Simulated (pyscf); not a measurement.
Structures and frequencies: ωB97X-D3(BJ)/def2-SVP in PySCF.

**Question.** Estimate the classical barrier height and the reaction energy of H₃C–NH–CH₃ + HO–SiH(OH)–OH -> H₃C–N(CH₃)–Si(OH)(OH)–OH + H₂ at ωB97M-D3(BJ)/def2-TZVP. The step runs on the singlet surface, breaks H–N, H–Si and forms N–Si, H–H; take the separated reactants as zero.

**Answer.** ΔE‡ = 1.02 eV, ΔE = -0.54 eV. Zero-point energy shifts the barrier by -0.06 eV. It is a four-centre exchange, with an imaginary mode of 748i cm⁻¹. On the reactant side the descent ends in an adduct with a N–Si contact, 0.19 eV over the separated species and 0.82 eV under the saddle at ωB97X-D3(BJ)/def2-TZVP. What is counted as formed (N–Si) is already present as a longer contact in the reactant adduct; forming that adduct is a step of its own. H₃C–NH–CH₃ lies 0.34 eV over its isomer H₃C–CH₂–NH₂ (electronic energy, ωB97M-D3(BJ)/def2-TZVP). This is the saddle that the search found; another between the same sides may lie lower.
